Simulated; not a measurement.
# Stack of 2H-WS2 under 2H-WSSe, upper layer turned by 180° in a perpendicular field, part 2 of 2

Aim: how the stack of 2H-WS2 under 2H-WSSe, upper layer turned by 180° screens a field along its normal, and what the field does to its bands. A positive field points along +c.

Plane-wave DFT, PBE-D3(BJ), built-in PAW (the session's first sound run).

So far, gap on the k-mesh (eV): step 3 (atoms held, field 0) 1.15; step 5 (field -0.1 V/Å) 1.21; step 7 (field -0.3 V/Å) 1.32; step 9 (relaxing the atoms, k-mesh 12×12×1, field 0.1 V/Å) 1.07; step 10 (relaxing the atoms, k-mesh 12×12×1, field -0.1 V/Å) 1.22.

## (11) Response, atoms relaxed

This step: plane-wave DFT, PBE-D3(BJ), built-in PAW; response to a field along the normal, atoms relaxed.

The same analysis on the two relaxed runs holds the ionic part too; their mesh is coarser, so small differences from the held value can come from that.

This step gave:

* distance between the outer atoms: 9.405 Å

Table of dipole of the cell by applied field:

| applied field (V/Å) | dipole of the cell (e·Å) |
| --- | --- |
| -0.1000 | -0.0828 |
| 0.1000 | 0.0195 |

Local field over the applied field, running mean. From the potentials at -0.1 and 0.1 V/Å; running mean over 2.5 Å. Local field over applied field against z:

z (Å), local field over applied field and a bar:
```
      4.5      0.999 ##############################
      5.0      0.997 ##############################
      5.5      0.990 ##############################
      6.0      0.973 #############################
      6.5      0.930 ############################
      7.0      0.852 ##########################
      7.5      0.683 ####################
      8.0      0.488 ##############
      8.5      0.318 #########
      9.0      0.188 #####
      9.5      0.051 #
     10.0      0.033 #
     10.5      0.064 ##
     11.0      0.040 #
     11.5      0.011 
     12.0      0.115 ###
     12.5      0.190 #####
     13.0      0.214 ######
     13.5      0.274 ########
     14.0      0.295 #########
     14.5      0.202 ######
     15.0      0.078 ##
     15.5      0.074 ##
     16.0      0.095 ###
     16.5      0.056 #
     17.0      0.055 #
     17.5      0.132 ####
     18.0      0.137 ####
     18.5      0.161 #####
     19.0      0.339 ##########
     19.5      0.526 ################
     20.0      0.680 ####################
     20.5      0.824 #########################
     21.0      0.932 ############################
     21.5      0.975 #############################
     22.0      0.991 ##############################
     22.5      0.997 ##############################
     23.0      0.999 ##############################
```

Electrons, planar mean, per unit field. Induced electron density against z:

z (Å), induced electron density (e/Å³ per V/Å) and a bar from the least value:
```
      4.5     0.0000 ##############
      5.0     0.0000 ##############
      5.5     0.0000 ##############
      6.0     0.0001 ##############
      6.5     0.0004 ##############
      7.0     0.0009 ###############
      7.5     0.0019 ################
      8.0     0.0019 ################
      8.5     0.0001 ##############
      9.0     0.0004 ##############
      9.5     0.0010 ###############
     10.0    -0.0041 ########
     10.5    -0.0005 #############
     11.0     0.0040 ###################
     11.5    -0.0009 ############
     12.0     0.0000 #############
     12.5     0.0003 ##############
     13.0     0.0006 ##############
     13.5     0.0007 ##############
     14.0     0.0030 #################
     14.5     0.0063 ######################
     15.0     0.0130 ##############################
     15.5    -0.0107 
     16.0     0.0028 #################
     16.5     0.0072 #######################
     17.0    -0.0025 ##########
     17.5    -0.0065 #####
     18.0    -0.0014 ############
     18.5    -0.0016 ###########
     19.0    -0.0048 #######
     19.5    -0.0047 ########
     20.0    -0.0023 ###########
     20.5    -0.0009 ############
     21.0    -0.0003 #############
     21.5    -0.0001 #############
     22.0     0.0000 #############
     22.5     0.0000 ##############
     23.0     0.0000 ##############
```

The induced dipole is that of a conductor 10.52 Å thick.

## (12) Same geometry, cutoff 420 eV, functional LDA

This step: plane-wave DFT, LDA, built-in PAW.

The geometry is kept and the functional is LDA; other changes against the main runs: SCF threshold 1.0e-10 → 1.0e-09 eV, k-mesh 18×18×1 → 6×6×1 and no dispersion term, which doesn't act on the electrons.

The input, input.yaml:

```yaml
crystal:
  lattice:
    - [3.1867119167, 0.0, 0.0]
    - [-1.5933559583, 2.7597734744, 0.0]
    - [0.0, 0.0, 27.3998526772]
  atoms:
    - { symbol: S, position: [0.3333333333, 0.6666666667, 0.3284689194] }
    - { symbol: W, position: [0.0, 0.0, 0.3856200071] }
    - { symbol: S, position: [0.3333333333, 0.6666666667, 0.4427179217] }
    - { symbol: Se, position: [0.0, 0.0, 0.5516525902] }
    - { symbol: W, position: [0.3333333333, 0.6666666667, 0.6147860969] }
    - { symbol: S, position: [0.0, 0.0, 0.6715310806] }
kpoints:
  mp_grid: { grid: [6, 6, 1] }
hamiltonian:
  xc: lda
scf:
  occupations: { method: fermi_dirac, width: 0.02585 }
  convergence: { dr2_threshold: 1.0e-09 }
efield:
  axis: 3
  dipole_correction: true
  ramp_position: 0.97
  ramp_width: 0.06
  amplitude: 0.1
output:
  write_potential: true
  write_density: true
  volumetric_format: npy
```

Run with:

```sh
dft run input.yaml --threads 4 --pin off --max-ram 6144MiB --backend cpu --events-out ev --progress --plain --runs-dir out
```

The job ended after 2 s (4 threads of Intel Xeon Platinum 8488C (Sapphire Rapids), shared host; peak memory 0.59 GiB; 7 s of CPU time).

Numbers from this step:

| Property | Result |
| --- | --- |
| dipole along the normal | 0.02181 e·Å |

The dipole is 0.0218 e·Å.

## (13) Same geometry, cutoff 420 eV, functional LDA (run 2)

The same run in the opposite field.

Edit input.yaml of step 12 so:

```diff
@@ -24,3 +24,3 @@
   ramp_width: 0.06
-  amplitude: 0.1
+  amplitude: -0.1
 output:
```

Elapsed: 2 s, on 4 threads; peak memory 0.59 GiB.

The dipole is -0.0809 e·Å.

## (14) Response at this level

This step: plane-wave DFT, LDA, built-in PAW; response to a field along the normal, atoms held.

The two signs of the field give the slope at this level.

This step gave:

```
equivalent conductor thickness p/(ε₀AE) : 10.57 Å
distance between the outer atoms        : 9.400 Å
```

The induced dipole is that of a conductor 10.57 Å thick.

## (15) Same geometry, cutoff 420 eV, functional PBE

This step: plane-wave DFT, PBE, built-in PAW.

The geometry is kept and the functional is PBE; other changes against the main runs: SCF threshold 1.0e-10 → 1.0e-09 eV, k-mesh 18×18×1 → 6×6×1 and no dispersion term, which doesn't act on the electrons.

Edit input.yaml of step 13 so:

```diff
@@ -15,3 +15,3 @@
 hamiltonian:
-  xc: lda
+  xc: pbe
 scf:
@@ -24,3 +24,3 @@
   ramp_width: 0.06
-  amplitude: -0.1
+  amplitude: 0.1
 output:
```

The job ended after 2 s (4 threads; peak memory 0.59 GiB; 7.2 s of CPU time).

The dipole is 0.0198 e·Å.

## (16) Same geometry, cutoff 420 eV, functional PBE (run 2)

Edit input.yaml of step 15 so:

```diff
@@ -24,3 +24,3 @@
   ramp_width: 0.06
-  amplitude: 0.1
+  amplitude: -0.1
 output:
```

Wall time 2.2 s (4 threads); peak memory 0.59 GiB.

The dipole is -0.0825 e·Å.

## (17) Response at this level

This step: plane-wave DFT, PBE, built-in PAW; response to a field along the normal, atoms held.

The induced dipole is that of a conductor 10.52 Å thick.

## (18) Same geometry, cutoff 500 eV, functional r2SCAN

This step: plane-wave DFT, r2SCAN, built-in PAW.

The geometry is kept and the functional is r2SCAN; other changes against the main runs: SCF threshold 1.0e-10 → 1.0e-09 eV, cutoff 420 → 500, k-mesh 18×18×1 → 6×6×1 and no dispersion term, which doesn't act on the electrons.

Edit input.yaml of step 16 so:

```diff
@@ -15,3 +15,3 @@
 hamiltonian:
-  xc: pbe
+  xc: r2scan
 scf:
@@ -24,3 +24,3 @@
   ramp_width: 0.06
-  amplitude: -0.1
+  amplitude: 0.1
 output:
```

Run time: 5 s. Hardware: 4 threads; peak memory 0.99 GiB.

The dipole is 0.0188 e·Å.

## (19) Same geometry, cutoff 500 eV, functional r2SCAN (run 2)

Edit input.yaml of step 18 so:

```diff
@@ -24,3 +24,3 @@
   ramp_width: 0.06
-  amplitude: 0.1
+  amplitude: -0.1
 output:
```

Wall time 4.9 s (4 threads); peak memory 0.99 GiB.

The dipole is -0.0824 e·Å.

## (20) Response at this level

This step: plane-wave DFT, r2SCAN, built-in PAW; response to a field along the normal, atoms held.

The induced dipole is that of a conductor 10.41 Å thick.

## (21) Same geometry, cutoff 420 eV, functional HSE06

This step: plane-wave DFT, HSE06, built-in PAW.

The geometry is kept and the functional is HSE06; other changes against the main runs: SCF threshold 1.0e-10 → 1.0e-09 eV, k-mesh 18×18×1 → 6×6×1 and no dispersion term, which doesn't act on the electrons.

Edit input.yaml of step 19 so:

```diff
@@ -15,3 +15,3 @@
 hamiltonian:
-  xc: r2scan
+  xc: hse06
 scf:
@@ -24,3 +24,3 @@
   ramp_width: 0.06
-  amplitude: -0.1
+  amplitude: 0.1
 output:
```

The job ended after 26 s (4 threads; peak memory 3.2 GiB; 95 s of CPU time).

A gap read on the k-mesh alone can miss the band edges.

The dipole is 0.0163 e·Å.

## (22) Same geometry, cutoff 420 eV, functional HSE06 (run 2)

Edit input.yaml of step 21 so:

```diff
@@ -24,3 +24,3 @@
   ramp_width: 0.06
-  amplitude: 0.1
+  amplitude: -0.1
 output:
```

It took 26 s on 4 threads; peak memory 3.2 GiB; 95 s of CPU time.

The dipole is -0.0843 e·Å.

## (23) Side by side

Times are for 4 threads of Intel Xeon Platinum 8488C (Sapphire Rapids), shared host. The runs compared:

| no. | functional | field | dipole along the normal (e·Å) | time | memory (GiB) |
| --- | --- | --- | --- | --- | --- |
| 1 | lda | 0.1 V/Å | 0.02181 | 2 s | 0.59 |
| 2 | lda | -0.1 V/Å | -0.08091 | 2 s | 0.59 |
| 3 | pbe | 0.1 V/Å | 0.01977 | 2 s | 0.59 |
| 4 | pbe | -0.1 V/Å | -0.08247 | 2.2 s | 0.59 |
| 5 | r2scan | 0.1 V/Å | 0.01882 | 5 s | 0.99 |
| 6 | r2scan | -0.1 V/Å | -0.08238 | 4.9 s | 0.99 |
| 7 | hse06 | 0.1 V/Å | 0.01632 | 26 s | 3.2 |
| 8 | hse06 | -0.1 V/Å | -0.08431 | 26 s | 3.2 |

## (24) Response at this level

This step: plane-wave DFT, HSE06, built-in PAW; response to a field along the normal, atoms held.

The induced dipole is that of a conductor 10.35 Å thick.

## (25) Varying the input: efield.ramp_width = 0.04

This step: plane-wave DFT, PBE-D3(BJ), built-in PAW.

A run with a changed input: it repeats the earlier run at 0.1 V/Å with efield.ramp_width from 0.06 to 0.04.

input.yaml, the sections that differ from step 22:

```yaml
kpoints:
  mp_grid: { grid: [18, 18, 1] }
  band_path:
    path: [[0, 0, 0], [0.5, 0, 0], [0.33333333, 0.33333333, 0], [0, 0, 0]]
    npoints: 16
hamiltonian:
  xc: pbe
  dispersion: d3bj
scf:
  occupations: { method: fermi_dirac, width: 0.02585 }
  convergence: { dr2_threshold: 1.0e-10 }
efield:
  axis: 3
  dipole_correction: true
  ramp_position: 0.97
  ramp_width: 0.04
  amplitude: 0.1
# crystal, output: as in step 22
```

Wall time 12 s (4 threads); peak memory 0.8 GiB; 47 s of CPU time.

This step gave:

```
gap on the k-mesh                  : 1.070 eV
dipole along the normal            : 0.01948 e·Å
gap along the path                 : 1.070 eV
smallest direct gap along the path : 1.070 eV
gap, the smaller of path and mesh  : 1.070 eV
```

The electronic bands at the labelled points (eV, zero at the Fermi level of the run, which the smearing sets inside the gap):

| point | band 28 | band 29 | band 30 | band 31 | band 32 | band 33 | band 34 | band 35 |
| --- | --- | --- | --- | --- | --- | --- | --- | --- |
| Γ | -1.65 | -1.65 | -1.17 | -0.56 | 1.60 | 1.60 | 1.76 | 1.76 |
| halfway | -2.28 | -2.07 | -1.99 | -1.43 | 1.03 | 1.26 | 1.61 | 2.05 |
| M | -2.57 | -2.20 | -1.50 | -1.40 | 1.56 | 2.01 | 2.36 | 2.54 |
| halfway | -3.21 | -2.79 | -1.72 | -0.89 | 1.24 | 1.97 | 2.26 | 2.40 |
| K | -3.49 | -2.97 | -1.29 | -0.54 | 0.53 | 1.44 | 1.87 | 2.64 |
| halfway | -2.51 | -2.12 | -1.99 | -1.24 | 0.68 | 1.29 | 1.54 | 1.84 |
| Γ | -1.65 | -1.65 | -1.17 | -0.56 | 1.60 | 1.60 | 1.76 | 1.76 |

| quantity | this run | earlier run | difference |
| --- | --- | --- | --- |
| dipole along the normal (e·Å) | 0.01948 | 0.01949 | -2.9e-6 |
| gap along the path (eV) | 1.070 | 1.070 | 0 |
| smallest direct gap along the path (eV) | 1.070 | 1.070 | 0 |
| gap on the k-mesh (eV) | 1.070 | 1.070 | 7.2e-7 |

Nothing in the table moves by 0.01 in its unit (for the dipole 0.5 % and 5e-5 e·Å).

## (26) A changed input: hamiltonian.hubbard and hamiltonian.dispersion = "d3bjatm"

This step: plane-wave DFT, PBE-D3(BJ), built-in PAW, but for the change named below.

Another changed input: it repeats the earlier run at 0.1 V/Å with hamiltonian.hubbard to sites: [species: W, l: d, u_eff: 1.0], double_counting: amf and hamiltonian.dispersion from d3bj to d3bjatm.

Edit input.yaml of step 25 so:

```diff
@@ -19,3 +19,4 @@
   xc: pbe
-  dispersion: d3bj
+  dispersion: d3bjatm
+  hubbard: { sites: [{ species: W, l: d, u_eff: 1.0 }], double_counting: amf }
 scf:
@@ -27,3 +28,3 @@
   ramp_position: 0.97
-  ramp_width: 0.04
+  ramp_width: 0.06
   amplitude: 0.1
```

Elapsed: 13 s, on 4 threads; peak memory 0.98 GiB.

This step gave:

- gap on the k-mesh: 1.028 eV
- gap along the path: 1.028 eV
- smallest direct gap along the path: 1.028 eV
- gap, the smaller of path and mesh: 1.028 eV

Electronic bands along the path, in eV, zero at the Fermi level of the run, which the smearing sets inside the gap:

| point | band 28 | band 29 | band 30 | band 31 | band 32 | band 33 | band 34 | band 35 |
| --- | --- | --- | --- | --- | --- | --- | --- | --- |
| Γ | -1.60 | -1.60 | -1.17 | -0.56 | 1.66 | 1.66 | 1.79 | 1.79 |
| halfway | -2.25 | -2.06 | -1.95 | -1.42 | 1.05 | 1.29 | 1.64 | 2.09 |
| M | -2.54 | -2.18 | -1.48 | -1.36 | 1.58 | 2.01 | 2.38 | 2.56 |
| halfway | -3.17 | -2.75 | -1.70 | -0.87 | 1.24 | 1.98 | 2.28 | 2.45 |
| K | -3.45 | -2.93 | -1.27 | -0.52 | 0.51 | 1.43 | 1.92 | 2.69 |
| halfway | -2.48 | -2.12 | -1.95 | -1.22 | 0.71 | 1.32 | 1.57 | 1.89 |
| Γ | -1.60 | -1.60 | -1.17 | -0.56 | 1.66 | 1.66 | 1.79 | 1.79 |

| quantity | this run | earlier run | difference |
| --- | --- | --- | --- |
| dipole along the normal (e·Å) | 0.01948 | 0.01949 | -5.2e-6 |
| gap along the path (eV) | 1.028 | 1.070 | -0.042 |
| smallest direct gap along the path (eV) | 1.028 | 1.070 | -0.042 |
| gap on the k-mesh (eV) | 1.028 | 1.070 | -0.042 |

What moves beyond 0.01 in its unit (for the dipole 0.5 % and 5e-5 e·Å): gap along the path (-0.0418 eV), smallest direct gap along the path (-0.0418 eV) and gap on the k-mesh (-0.0418 eV).

## (27) Outcome

```
gap without field                             : 1.15 eV
ionisation energy, upper face                 : 5.74 eV
electron affinity, upper face                 : 4.59 eV
step between the vacuum levels                : 0.651 eV
equivalent conductor thickness, atoms held    : 10.5 Å
equivalent conductor thickness, atoms relaxed : 10.5 Å
equivalent conductor thickness, LDA           : 10.6 Å
equivalent conductor thickness, PBE           : 10.5 Å
equivalent conductor thickness, r2SCAN        : 10.4 Å
equivalent conductor thickness, HSE06         : 10.4 Å
```

In words: The induced dipole equals that of a perfect conductor 10.52 Å thick, while the outer atoms lie 9.40 Å apart; an out-of-plane ε follows only once a thickness t is chosen, by 1 − 1/ε = 10.52 Å / t. The two faces differ: the vacuum level above lies 0.65 eV higher than the one below. The gap goes from 1.15 eV to 0.75 eV at 0.5 V/Å. Across the functionals the thickness runs from 10.35 to 10.57 Å; those runs use a coarser k-mesh, so they are to be compared with each other. With the field reversed the gap is 1.32 eV at -0.3 V/Å. Semilocal functionals give gaps that are too small, and excitons are not included. Spin-orbit coupling is left out, which matters for the bands of elements this heavy.

[Logs are printed without paths, hosts, clocks, repeated set-up lines and the standing remarks that a program may print on its own settings, such as how far it seeks lower states.]

[Hosts, paths, dates, database ids (printed as entryN), source tags and the programs' standing remarks are cut or masked in the printed files.]

[Maps of the electrostatic potential energy from the program leave out the sawtooth potential of an applied field or a dipole correction, so their vacuum need not be flat; planar profiles and work functions include it.]
